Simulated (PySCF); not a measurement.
Calculation: PySCF 2.14.0 with ωB97X-D3(BJ)/def2-TZVP // B3LYP-D3(BJ)/def2-TZVP. Isolated molecules, 0 K electronic values unless said otherwise. One relaxed conformer stands for a flexible species; it need not be the lowest. Delta-SCF ions had no search for a lower state. Excitations are Tamm–Dancoff values on a coarser integration grid. The basis has no diffuse functions, so Rydberg states are missing or too high.

Reference species (SMILES): `O1[SiH2][SiH2]O[SiH2]1` (neutral, multiplicity 1).

```
Quantity                                        Value
-------------------------------------------  --------
brightest of the four lowest singlets (TDA)   7.32 eV
vertical ionisation energy (Delta-SCF)       10.14 eV
S1 oscillator strength                          0.026
S1 excitation (TDA)                           6.12 eV
```

After one change: the brightest of the four lowest singlets (TDA) drops by 1.90 eV; the vertical ionisation energy (Delta-SCF) decreases by 1.30 eV; the S1 oscillator strength increases by 0.057; the S1 excitation (TDA) falls by 1.07 eV.

**Question.** Name the change that produced these shifts. The new species is one of these.
A) `O[SiH]1[SiH2]O[SiH2]1` (H–O–Si–Si torsion 44°)
B) `O[Si@@H]1O[SiH2][SiH2]1` (H–O–Si–Si torsion 179°)
C) `O[SiH2][Si@@H]1O[SiH2]1` (H–O–Si–Si torsion 178°, O–Si–Si–Si torsion -139°)
D) `O=[SiH][Si@@H](O)[SiH3]` (O–Si–Si–Si torsion 119°, Si–Si–O–H torsion -2°)

**Answer.** C, `O[SiH2][Si@@H]1O[SiH2]1` (H–O–Si–Si torsion 178°, O–Si–Si–Si torsion -139°)
